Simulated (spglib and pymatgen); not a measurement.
Space group Pnma (No. 62); a = 13.2112 Å, b = 9.0601 Å, c = 8.2393 Å, α = 90.00°, β = 90.00°, γ = 90.00°

```csv
atom,site,symmetry,x,y,z
Rb,8d,1,0.1710,0.0059,0.5547
La,4c,.m.,0.0053,0.2500,0.0723
Cl,4c,.m.,0.2981,0.2500,0.3413
Cl,4c,.m.,0.1790,0.2500,0.8757
Cl,4c,.m.,0.0083,0.2500,0.4163
Cl,8d,1,0.0751,0.5419,0.1644
```

List the spots of the zero-order Laue zone for the beam along [010].

one of each Friedel pair, out to 0.33 1/Å (kinematic intensities, thin crystal, no double diffraction; above 0.5 % of the strongest):

```tsv
hkl	g (1/Å)	d (Å)	I (%)
101	0.143	6.991	23
1 0 -1	0.143	6.991	23
200	0.151	6.606	26
201	0.194	5.154	2.0
2 0 -1	0.194	5.154	2.0
002	0.243	4.120	78
102	0.254	3.933	5.0
1 0 -2	0.254	3.933	5.0
301	0.257	3.884	86
3 0 -1	0.257	3.884	86
202	0.286	3.496	1.5
2 0 -2	0.286	3.496	1.5
400	0.303	3.303	17
401	0.326	3.066	100
4 0 -1	0.326	3.066	100
```

Structure: Materials Project mp-1209610, relaxed with DFT. Worked out with spglib and pymatgen to 0.01 Å.
